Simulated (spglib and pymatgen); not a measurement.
BaPb in Cmcm

Space group Cmcm (No. 63); a = 5.3880 Å, b = 12.7882 Å, c = 4.8947 Å, α = β = γ = 90.00°

| atom | site | symmetry | x | y | z |
|---|---|---|---|---|---|
| Ba | 4c | m2m | 0.0000 | 0.1330 | 0.7500 |
| Pb | 4c | m2m | 0.0000 | 0.5770 | 0.2500 |

Question: Do the factor-group analysis of the Γ-point phonons.

Answer: Point group mmm, 4 atoms in the primitive cell, 12 modes. Γ = 2Ag + 2B1g + 2B3g + 2B1u + 2B2u + 2B3u. Acoustic: B1u + B2u + B3u. IR active: B1u + B2u + B3u. Raman active: 2Ag + 2B1g + 2B3g. Silent: none. (Labels as in phonopy's character tables, standard setting.)

Question: Which tensor components does the point group allow?

Answer: 
```
Item                                                                                   Result
------------------------  -------------------------------------------------------------------
Point group                                                                               mmm
Centre of inversion                                                                       yes
Chiral (Sohncke) group                                                                     no
Spontaneous polarisation                                                            forbidden
Dielectric tensor                                       3 independent; non-zero ε11, ε22, ε33
Piezoelectric tensor                                                                 all zero
Elastic tensor            9 independent; non-zero C11, C12, C13, C22, C23, C33, C44, C55, C66
```

(Cartesian frame: a along x, b in the xy plane; Voigt indices.)

The structure is the DFT-relaxed one (GGA, GGA+U or r2SCAN) of Materials Project entry mp-20136. (spglib and pymatgen; tolerance 0.01 Å.)
